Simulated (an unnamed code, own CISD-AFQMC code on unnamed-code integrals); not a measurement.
H2NS, SMILES `[NH+]S` (excited triplet; H–N–S–H torsion 101°) (charge 1, multiplicity 3). This triplet is an excited state, 1.31 eV above the relaxed singlet at the level composite: frozen-core CCSD(T) with HF/cc-pV5Z and the correlation energy extrapolated as X^-3 from cc-pVQZ and cc-pV5Z, plus CCSDT(Q) minus CCSD(T) in cc-pVTZ // PBE0-D3(BJ)/def2-TZVP (unnamed code).

Z-matrix (Å, degrees):
```
N
H 1 1.0285
S 1 1.5752 2 131.16
H 3 1.3717 1 96.90 2 -101.05
```
Charge +1, spin multiplicity 3.

Frozen-core energies in cc-pVTZ from the unnamed code at a geometry from PBE0-D3(BJ)/def2-TZVP; the HF reference has <S^2> = 2.05 and the T1 diagnostic is 0.026.

| level | energy (Ha) | difference from CCSDT(Q) (mHa) |
|---|---|---|
| HF | -452.80665 | 371.82 |
| MP2 | -453.12713 | 51.35 |
| CCSD | -453.16078 | 17.70 |
| CCSD(T) | -453.17618 | 2.29 |
| CCSDT | -453.17751 | 0.97 |
| phaseless AFQMC, CISD trial (own CISD-AFQMC code on the unnamed code integrals; ±0.38 mHa) | -453.17738 | 1.09 |
| CCSDT(Q) | -453.17847 | 0.00 |
